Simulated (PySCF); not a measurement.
Gas-phase reaction: SiH3F + SiHF → 2 SiH2F

Energies from PySCF, thermal terms from the rigid-rotor harmonic-oscillator model, ideal gas at 1 bar. † marks an energy on the PBE0/def2-TZVP geometry and frequencies; other levels use their own. CCSD(T) freezes the core. 6-31G* has spherical d functions here. Open shells (unrestricted): SiH2F (multiplicity 2); the rest are closed-shell singlets. B3LYP is the form with VWN-RPA correlation. SiHF, SiH2F: computed as isolated molecules; such fragments, hydroxides, amides, oligomers or adducts are transient or little studied in the gas. CCSD(T) isn't extrapolated to the basis-set limit; its ΔH°(298 K) is 149.5 kJ in def2-SVP and 148.5 kJ in def2-TZVPP. The harmonic model lacks anharmonicity and excited electronic states, which grow with temperature; levels with a mode under 35 cm⁻¹ are left out.

ΔH° and ΔS° at 298 K: B3LYP/6-31G* 141 kJ, 22 J/K; B3LYP/def2-TZVP† 137 kJ, 22 J/K; CCSD(T)/def2-SVP† 150 kJ, 22 J/K; HF/def2-TZVP† 74 kJ, 22 J/K.

Q: With the heat capacities included, give log10 K (1 bar) at 500, 800, 1400, 2000, 2500 K from B3LYP/6-31G*, B3LYP/def2-TZVP†, CCSD(T)/def2-SVP†, HF/def2-TZVP†.

A: 
```tsv
T (K)	B3LYP/6-31G*	B3LYP/def2-TZVP†	CCSD(T)/def2-SVP†	HF/def2-TZVP†
500	-13.6	-13.1	-14.4	-6.5
800	-8.0	-7.7	-8.6	-3.6
1400	-4.0	-3.9	-4.3	-1.5
2000	-2.4	-2.3	-2.7	-0.7
2500	-1.7	-1.6	-1.9	-0.3
```
